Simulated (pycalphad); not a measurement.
Source of the numbers: pycalphad with the COST 507 light-alloy database (1999); pressure 1 atm. These are 1990s assessments: newer ones move some temperatures and phases. Amounts are mole fractions of atoms.

**Question.** Give the equilibrium state of Zn-1.973Al (wt.%) at 630 K.

**Answer.** hcp (Zn), fraction 0.938, with 1.1 Al wt.%; fcc, fraction 0.062, with 17.5 Al wt.%.

**Question.** Give the equilibrium state of Zn-1.973Al (wt.%) at 670 K.

**Answer.** liquid, fraction 0.605, with 2.8 Al wt.%; hcp (Zn), fraction 0.395, with 0.78 Al wt.%.
